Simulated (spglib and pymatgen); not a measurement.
Cs₃Bi₂Cl₉: one structure

Space group P321 (No. 150); a = 7.6889 Å, b = 7.6889 Å, c = 9.4997 Å, α = 90.00°, β = 90.00°, γ = 120.00°

| atom | site | symmetry | x | y | z |
|---|---|---|---|---|---|
| Cs | 1a | 32. | 0.0000 | 0.0000 | 0.0000 |
| Cs | 2d | 3.. | 0.3333 | 0.6667 | 0.3405 |
| Bi | 2d | 3.. | 0.6667 | 0.3333 | 0.1866 |
| Cl | 3e | .2. | 0.0000 | 0.4824 | 0.0000 |
| Cl | 6g | 1 | 0.3408 | 0.1785 | 0.3349 |

### Question
Treat the ions as point charges Cs +1, Bi +3, Cl -1: what are the Madelung potentials and the lattice sum per formula unit?

### Answer
Ewald energy -112.02 eV per Cs3Bi2Cl9 (-10809 kJ/mol). Potentials: Cs (1a) -6.25 V, Cs (2d) -7.60 V, Bi (2d) -20.80 V, Cl (3e) 11.38 V, Cl (6g) 7.27 V (zero of potential: the cell average). This is the point-charge term alone, without repulsion, polarisation or covalency.

Structure: Materials Project mp-1104268, relaxed with DFT. By spglib and pymatgen, symprec 0.01 Å.
